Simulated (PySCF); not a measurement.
B(CF3)(H)(Me) (C2H4BF3), SMILES CBC(F)(F)F.

Geometry: r2SCAN-D4/def2-SVP. The structure was generated by enumeration, and PubChem lists no compound with its InChIKey, so it may never have been made.

All values below come from TDDFT-PBE/def2-SVPD in PySCF 2.14.0.

Vertical excitations. Isolated molecule, no solvent.

| state | energy (eV) | λ (nm) | f | main pairs |
|---|---|---|---|---|
| S1 | 5.25 | 236 | 0.001 | HOMO→LUMO 99 % |
| S2 | 5.78 | 214 | 0.001 | HOMO−1→LUMO 99 % |
| S3 | 6.57 | 189 | 0.002 | HOMO−2→LUMO 100 % |
| S4 | 6.96 | 178 | 0.002 | HOMO−3→LUMO 98 % |
| S5 | 7.31 | 170 | 0.056 | HOMO−4→LUMO 80 %, HOMO−5→LUMO 16 % |
| S6 | 7.54 | 164 | 0.006 | HOMO−5→LUMO 49 %, HOMO−6→LUMO 44 % |
| S7 | 7.93 | 156 | 0.013 | HOMO→LUMO+1 96 % |
| S8 | 7.98 | 155 | 0.088 | HOMO−6→LUMO 48 %, HOMO−5→LUMO 31 %, HOMO−4→LUMO 12 % |
| S9 | 8.19 | 151 | 0.006 | HOMO−7→LUMO 75 %, HOMO−8→LUMO 23 % |
| S10 | 8.27 | 150 | 0.009 | HOMO−8→LUMO 70 %, HOMO−7→LUMO 17 % |
| T1 | 4.63 | 268 | 0 | HOMO→LUMO 99 % |
| T2 | 5.16 | 240 | 0 | HOMO−1→LUMO 99 % |
| T3 | 6.45 | 192 | 0 | HOMO−2→LUMO 100 % |
| T4 | 6.78 | 183 | 0 | HOMO−3→LUMO 49 %, HOMO−4→LUMO 35 %, HOMO−5→LUMO 14 % |
Triplets are in the Tamm–Dancoff approximation, which puts them higher than full response would, so one can lie above its singlet here.
